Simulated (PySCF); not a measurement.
Gas-phase reaction: InH₂Cl + HCl ⇌ InHCl₂ + 2 H

Computed with PySCF and rigid-rotor harmonic-oscillator thermochemistry at 1 bar. † marks an energy on the PBE0/def2-TZVP geometry and frequencies. MP2 freezes the core. Open shells (unrestricted): H (multiplicity 2); the rest are closed-shell singlets. In: scalar-relativistic def2 core potential, no spin-orbit coupling. InH₂Cl, InHCl₂: computed as isolated molecules; such fragments, hydroxides, amides, oligomers or adducts are transient or little studied in the gas. MP2 isn't extrapolated to the basis-set limit; its ΔH°(298 K) is 286.8 kJ in def2-SVP and 307.8 kJ in def2-TZVPP. The harmonic model lacks anharmonicity and excited electronic states, which grow with temperature; levels with a mode under 35 cm⁻¹ are left out. Soft modes under 120 cm⁻¹ make the harmonic entropy rough for InHCl₂.

```json
[
 {"level": "HF/def2-TZVP†", "ΔE electronic, kJ": "253", "ΔH°(298 K), kJ": "229", "ΔS°(298 K), J/K": "80", "ΔG°(2500 K), kJ": "-26"},
 {"level": "M06-2X/def2-TZVP†", "ΔE electronic, kJ": "338", "ΔH°(298 K), kJ": "314", "ΔS°(298 K), J/K": "80", "ΔG°(2500 K), kJ": "59"},
 {"level": "MP2/def2-SVP†", "ΔE electronic, kJ": "311", "ΔH°(298 K), kJ": "287", "ΔS°(298 K), J/K": "80", "ΔG°(2500 K), kJ": "32"},
 {"level": "PBE0/def2-SVP†", "ΔE electronic, kJ": "337", "ΔH°(298 K), kJ": "313", "ΔS°(298 K), J/K": "80", "ΔG°(2500 K), kJ": "58"},
 {"level": "r2SCAN/def2-TZVP†", "ΔE electronic, kJ": "347", "ΔH°(298 K), kJ": "323", "ΔS°(298 K), J/K": "80", "ΔG°(2500 K), kJ": "68"},
 {"level": "LDA/def2-TZVP†", "ΔE electronic, kJ": "387", "ΔH°(298 K), kJ": "363", "ΔS°(298 K), J/K": "80", "ΔG°(2500 K), kJ": "108"},
 {"level": "ωB97M-V/def2-TZVP†", "ΔE electronic, kJ": "357", "ΔH°(298 K), kJ": "333", "ΔS°(298 K), J/K": "80", "ΔG°(2500 K), kJ": "78"}
]
```
ΔH° is lowest at HF/def2-TZVP† and highest at LDA/def2-TZVP†. No reference value is set beside these.
